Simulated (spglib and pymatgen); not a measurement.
**Tb₂Nb₃Ge₄ structure problem**

Space group Pnma (No. 62); a = 7.0057 Å, b = 13.5671 Å, c = 7.1953 Å, α = 90.00°, β = 90.00°, γ = 90.00°

```tsv
atom	site	symmetry	x	y	z
Tb	8d	1	0.0022	0.0956	0.8261
Nb	4c	.m.	0.1642	0.2500	0.4867
Nb	8d	1	0.3401	0.1268	0.1721
Ge	4c	.m.	0.1956	0.7500	0.3647
Ge	4c	.m.	0.0400	0.2500	0.1214
Ge	8d	1	0.1734	0.0416	0.4610
```

Primitive lattice vectors (Å):
```
 7.0057   0.0000   0.0000
 0.0000  13.5671   0.0000
 0.0000   0.0000   7.1953
```

### Question
Give the reciprocal lattice vectors (with 2π) and the volume of the Brillouin zone.

### Answer
rows in 1/Å:
```
0.8969  0.0000  0.0000
0.0000  0.4631  0.0000
0.0000  0.0000  0.8732
```

Zone volume 0.3627 Å⁻³.

### Question
Reduce the Γ-centred 6×4×6 Monkhorst–Pack mesh by symmetry and time reversal: how many points are left?

### Answer
48 of 144.

Structure: Materials Project mp-1202127, relaxed with DFT. By spglib and pymatgen, symprec 0.01 Å.
